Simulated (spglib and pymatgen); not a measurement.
**Cd3Ag structure problem**

This cell was written in a non-standard basis with a shifted origin.

```yaml
crystal:
  lattice:
    - [8.61363, 4.14111, -1.30713]
    - [8.21291, 4.00369, -4.38311]
    - [-9.97369, -1.78410, -0.18815]
  atoms:
    - { symbol: Ag, position: [0.19549, 0.38510, 0.01138] }
    - { symbol: Cd, position: [0.69549, 0.38510, 0.01138] }
    - { symbol: Cd, position: [0.43330, 0.05177, 0.67805] }
    - { symbol: Cd, position: [0.95768, 0.05177, 0.67805] }
```

Task: Find the space group, the conventional cell and the occupied Wyckoff positions.

Result: Hexagonal, point group -6m2, Pearson symbol hP4; the primitive cell holds 4 atoms. Sites, in one of the equivalent choices of origin:

Space group P-6m2 (No. 187); a = b = 3.1050 Å, c = 9.6463 Å, α = β = 90.00°, γ = 120.00°

```json
[
 {"atom": "Cd", "site": "1b", "symmetry": "-6m2", "x": "0.0000", "y": "0.0000", "z": "0.5000"},
 {"atom": "Cd", "site": "2i", "symmetry": "3m.", "x": "0.6667", "y": "0.3333", "z": "0.2378"},
 {"atom": "Ag", "site": "1a", "symmetry": "-6m2", "x": "0.0000", "y": "0.0000", "z": "0.0000"}
]
```

The structure is the DFT-relaxed one (GGA, GGA+U or r2SCAN) of Materials Project entry mp-1226933. Worked out with spglib and pymatgen to 0.01 Å.
